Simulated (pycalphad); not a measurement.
Computed with pycalphad from the COST 507 light-alloy database (1999), at 1 atm. The data set is of 1999 and partly superseded. Kinetics are ignored, which matters at the lower temperatures.

### Question
How does the equilibrium phase assembly of Al-34.5Cu (at.%) change on cooling from 1100 K to 400 K?

### Answer
```tsv
T (K)	phases above	phases below
897.3	liquid	ALCU_ETA + liquid
869.0	ALCU_ETA + liquid	ALCU_ETA + ALCU_THETA
```
Changes were sought between steps of 25 K, so a narrower field can be missed.

Database names, with the compositions (at.%) that they take in these runs: ALCU_ETA: Cu 50 Al 49; ALCU_THETA: Al 67 Cu 33.
